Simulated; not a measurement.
```
HgS
1.0
    3.46260     0.00000     0.00000
    0.00000     3.46260     0.00000
    0.00000     0.00000     3.46260
Hg S
1 1
Direct
  0.00000   0.00000   0.00000
  0.50000   0.50000   0.50000
```

Question: Compute the reciprocal basis b1, b2, b3 (a_i·b_j = 2π δ_ij).

Answer: rows in 1/Å:
```
1.8146  0.0000  0.0000
0.0000  1.8146  0.0000
0.0000  0.0000  1.8146
```

Zone volume 5.975 Å⁻³.

Question: How many irreducible k-points remain of a Γ-centred 13×13×13 mesh, with time reversal?

Answer: 84 of 2197.

Question: Give a standard band path and its points in this reciprocal basis.

Answer: Several could match; the one computed here: the path of Hinuma et al. (seekpath, lattice type cP2): Γ–X, X–M, M–Γ, Γ–R, R–X, R–M.

```tsv
point	k1	k2	k3
Γ	0.0000	0.0000	0.0000
X	0.0000	0.5000	0.0000
M	0.5000	0.5000	0.0000
R	0.5000	0.5000	0.5000
```

The structure was relaxed: PBE, not spin-polarised, no dispersion term. These elements were put into this structure type; it need not be a real phase. By spglib and pymatgen, symprec 0.01 Å.
